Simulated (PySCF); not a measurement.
Gas-phase reaction: NO2 + N → 2 NO

Energies from PySCF, thermal terms from the rigid-rotor harmonic-oscillator model, ideal gas at 1 bar. 'Table' is the NASA 1993 thermochemical table (part measured, part estimated). † marks an energy on the PBE0/def2-TZVP geometry and frequencies; other levels use their own. MP2 freezes the core. Open shells (unrestricted): NO2 (multiplicity 2), N (multiplicity 4), NO (multiplicity 2). Spin-orbit splitting is ignored; it lowers the true energy and changes the entropy of NO. MP2 isn't extrapolated to the basis-set limit.

Levels: a) PBE/def2-SVP; b) ωB97M-V/def2-TZVP†; c) MP2/def2-TZVPP†; d) HF/def2-TZVP†; e) r2SCAN/def2-TZVP†.

Order the levels by the distance of their ΔH°(298 K) from the table for this reaction, closest first.

b (-8 kJ), a (+19 kJ), c (+33 kJ), e (+50 kJ), d (+109 kJ)

The table gives -324 kJ. The order holds for this reaction alone, and for the 1993 entries, some of which have been revised since.
